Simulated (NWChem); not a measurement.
Two isomers of C$_{3}$H$_{3}$NOSi, each optimised at PBE0/def2-SVP with NWChem. Flexible species stand in one conformer each, which need not be the lowest. 

A: C#C[SiH2]OC#N
B: N#CC1=CO[SiH2]1

**Question.** Which is lower in energy, by how much, and how do their other properties compare?

**Answer.** B is lower by 23.7 kcal/mol in electronic energy; with zero-point energies, B − A = -22.1 kcal/mol.
```
                                       A      B
---------------------------------  -----  -----
highest occupied level (eV)        -8.53  -7.41
orbital gap (eV)                    7.16   6.03
dipole (D)                          4.92   3.87
highest harmonic frequency (cm⁻¹)   3469   3201
zero-point energy (kcal/mol)        31.4   33.0
```
